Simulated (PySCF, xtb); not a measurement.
H4O4Zr, SMILES [Zr]([OH])([OH])([OH])[OH], multiplicity 1. One conformer was computed; it need not be the lowest.

Harmonic wavenumbers (cm⁻¹) from GFN2-xTB (xtb) at its own minimum, in rising order: 75, 95, 97, 98, 138, 190, 192, 200, 271, 433, 451, 452, 463, 521, 542, 556, 556, 3518, 3519, 3521, 3524.

### Question
What does PBE-D3(BJ)/def2-SVP in PySCF 2.14.0 give at its own minimum? (The exact figures need the calculation; the answer reports its results.)

### Answer
106, 106, 106, 162, 162, 162, 168, 168, 217, 217, 254, 254, 254, 696, 699, 699, 699, 3892, 3892, 3892, 3898. Paired by order, the mean absolute difference is 153 cm⁻¹ and the zero-point energies are 27.7 and 29.6 kcal/mol.
